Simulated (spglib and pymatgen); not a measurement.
**Ce2Si5Ni3: a form to analyse**

```cif
data_Ce8Ni12Si20
_chemical_formula_sum 'Ce8 Si20 Ni12'
_space_group_name_H-M_alt 'Ibam'
_space_group_IT_number 72
_space_group_name_Hall '-I 2 2c'
_cell_length_a 9.56457
_cell_length_b 11.35019
_cell_length_c 5.73983
_cell_angle_alpha 90.000
_cell_angle_beta 90.000
_cell_angle_gamma 90.000
loop_
_atom_site_label
_atom_site_type_symbol
_atom_site_symmetry_multiplicity
_atom_site_Wyckoff_symbol
_atom_site_fract_x
_atom_site_fract_y
_atom_site_fract_z
_atom_site_occupancy
Ce1 Ce 8 j 0.23783 0.12992 0.00000 1
Si1 Si 8 j 0.14779 0.39089 0.00000 1
Si2 Si 8 g 0.00000 0.26438 0.25000 1
Si3 Si 4 a 0.00000 0.00000 0.25000 1
Ni1 Ni 8 j 0.11150 0.13337 0.50000 1
Ni2 Ni 4 b 0.00000 0.50000 0.25000 1
```

Task: Compute the powder pattern for Ag Kα radiation (λ = 0.560885 Å).

Result: Simulated powder pattern, Ag Kα, λ = 0.560885 Å (kinematic, ideal powder, no thermal factors, no anomalous dispersion; the 30 strongest lines at most, above 1 %, up to 2θ = 30°):

| 2θ (°) | d (Å) | I/Imax (%) | hkl |
|---|---|---|---|
| 6.72 | 4.782 | 8.5 | (200) |
| 8.65 | 3.718 | 33 | (121) |
| 9.14 | 3.518 | 7.6 | (130) |
| 11.22 | 2.870 | 22 | (002) |
| 11.34 | 2.838 | 20 | (040) |
| 12.05 | 2.672 | 7.0 | (112) |
| 12.87 | 2.502 | 100 | (321) |
| 13.09 | 2.461 | 52 | (202) |
| 13.20 | 2.440 | 50 | (240) |
| 13.47 | 2.391 | 8.1 | (400) |
| 14.87 | 2.167 | 5.4 | (411) |
| 15.98 | 2.018 | 63 | (042) |
| 18.12 | 1.781 | 5.3 | (123) |
| 18.28 | 1.766 | 5.6 | (161) |
| 18.67 | 1.729 | 29 | (521) |
| 20.50 | 1.576 | 27 | (323)+(512) |
| 20.64 | 1.565 | 25 | (361)+(143) |
| 20.96 | 1.542 | 9.6 | (442) |
| 22.54 | 1.435 | 12 | (004) |
| 22.80 | 1.419 | 9.7 | (080) |
| 23.22 | 1.394 | 10 | (602) |
| 23.28 | 1.390 | 11 | (640)+(433) |
| 24.61 | 1.316 | 12 | (523) |
| 24.73 | 1.310 | 11 | (561) |
| 25.47 | 1.272 | 6.6 | (082)+(651) |
| 26.16 | 1.239 | 12 | (363) |
| 26.21 | 1.237 | 14 | (244)+(334) |
| 26.38 | 1.229 | 12 | (282) |
| 27.13 | 1.196 | 4.4 | (800) |
| 29.53 | 1.100 | 6.4 | (563) |

Structure: Materials Project mp-1183797, relaxed with DFT. (spglib and pymatgen; tolerance 0.01 Å.)
